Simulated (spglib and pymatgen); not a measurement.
Gd(CoSi)2 in I4/mmm

Space group I4/mmm (No. 139); a = b = 3.871 Å, c = 9.767 Å, α = β = γ = 90.00°

```
atom  site  symmetry       x       y       z
----  ----  --------  ------  ------  ------
Gd      2a     4/mmm  0.0000  0.0000  0.0000
Co      4d      -4m2  0.0000  0.5000  0.2500
Si      4e       4mm  0.0000  0.0000  0.3695
```

**Question.** List all atoms of the conventional cell.

**Answer.** 10 atoms, in fractional coordinates:

```
atom       x       y       z
----  ------  ------  ------
Gd    0.0000  0.0000  0.0000
Gd    0.5000  0.5000  0.5000
Co    0.0000  0.5000  0.2500
Co    0.0000  0.5000  0.7500
Co    0.5000  0.0000  0.2500
Co    0.5000  0.0000  0.7500
Si    0.0000  0.0000  0.3695
Si    0.0000  0.0000  0.6305
Si    0.5000  0.5000  0.1305
Si    0.5000  0.5000  0.8695
```

The structure is the DFT-relaxed one (GGA, GGA+U or r2SCAN) of Materials Project entry mp-542985. By spglib and pymatgen, symprec 0.01 Å.
